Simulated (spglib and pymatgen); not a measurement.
Space group Pnma (No. 62); a = 8.9113 Å, b = 5.5217 Å, c = 9.7247 Å, α = 90.00°, β = 90.00°, γ = 90.00°

| atom | site | symmetry | x | y | z |
|---|---|---|---|---|---|
| Cs | 4c | .m. | 0.0027 | 0.7500 | 0.2900 |
| Li | 4c | .m. | 0.1750 | 0.2500 | 0.0816 |
| S | 4c | .m. | 0.2915 | 0.2500 | 0.4171 |
| O | 4c | .m. | 0.2329 | 0.2500 | 0.2738 |
| O | 4c | .m. | 0.4578 | 0.2500 | 0.4152 |
| O | 8d | 1 | 0.2347 | 0.0300 | 0.4902 |

Primitive lattice vectors (Å):
```
8.9113  0.0000  0.0000
0.0000  5.5217  0.0000
0.0000  0.0000  9.7247
```

Task: Give the reciprocal lattice vectors (with 2π) and the volume of the Brillouin zone.

Result: rows in 1/Å:
```
0.7051  0.0000  0.0000
0.0000  1.1379  0.0000
0.0000  0.0000  0.6461
```

Zone volume 0.5184 Å⁻³.

Task: Reduce the Γ-centred 4×4×4 Monkhorst–Pack mesh by symmetry and time reversal: how many points are left?

Result: 27 of 64.

Structure: Materials Project mp-6597, relaxed with DFT. By spglib and pymatgen, symprec 0.01 Å.
